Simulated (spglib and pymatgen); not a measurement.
Space group P-1 (No. 2); a = 5.614 Å, b = 6.006 Å, c = 7.508 Å, α = 110.02°, β = 99.31°, γ = 106.20°

```tsv
atom	site	symmetry	x	y	z
Na	2i	1	0.3365	0.7078	0.2511
Ni	1a	-1	0.0000	0.0000	0.0000
H	2i	1	0.1461	0.1261	0.3790
H	2i	1	0.0820	0.1416	0.7163
Se	2i	1	0.6612	0.3331	0.2372
O	2i	1	0.8960	0.3210	0.1224
O	2i	1	0.3806	0.2414	0.0627
O	2i	1	0.6437	0.1659	0.3727
O	2i	1	0.2749	0.3576	0.6287
O	2i	1	0.0731	0.9611	0.2614
```

Decompose the zone-centre vibrations into irreducible representations and say which are IR or Raman active.

Point group -1, 19 atoms in the primitive cell, 57 modes. Γ = 27Ag + 30Au. Acoustic: 3Au. IR active: 27Au. Raman active: 27Ag. Silent: none. (Labels as in phonopy's character tables, standard setting.)

Structure: Materials Project mp-1189952, relaxed with DFT. (spglib and pymatgen; tolerance 0.01 Å.)
